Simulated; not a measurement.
Step by step: reaction energy

Consider the reaction energy. Reaction: SrMoO3 (cubic perovskite) + 1/2 O2 (gas) → SrMoO4 (I4₁/a). A negative value means that the right-hand side lies lower.

SrMoO4 (I4₁/a), 12 atoms in the cell; spin state with PBE: run without spin. Conventional cell: a = b = 5.4621 Å, c = 12.1891 Å, α = β = γ = 90.00°.

SrMoO3 (cubic perovskite, Pm-3m), 5 atoms in the cell; spin state with PBE: run without spin. Conventional cell: a = 3.9955 Å, b = 3.9955 Å, c = 3.9955 Å, α = 90.00°, β = 90.00°, γ = 90.00°.

Method: PAW, neutral cells at 0 K with nuclei at rest, on structures from PBE. The program runs with its default PAW set. Other levels take these structures. The lattices are those relaxed with PBE, so at other levels the solids can be strained. The PAW files were made for PBE and serve at the other functionals too. Space groups of crystals are read within 0.01 Å. No Hubbard U is applied.

Total energies of the cells in eV, at zero smearing width. They compare only within one column; the weights balance every element.

| cell | atoms | weight | LDA |
|---|---|---|---|
| SrMoO4 (I4₁/a) | 12 | +1 | -21026.99865 |
| SrMoO3 (cubic perovskite) | 5 | −2 | -9958.11059 |
| O2 (gas) | 2 | −1 | -1104.69203 |

LDA: (-21026.99865) − 2 × (-9958.11059) − (-1104.69203) = -6.085 eV; dividing by 2 gives -3.04 eV.

What follows from the LDA value: Per mole of the reaction as written, -3.043 eV × 96.485 = -293.6 kJ.
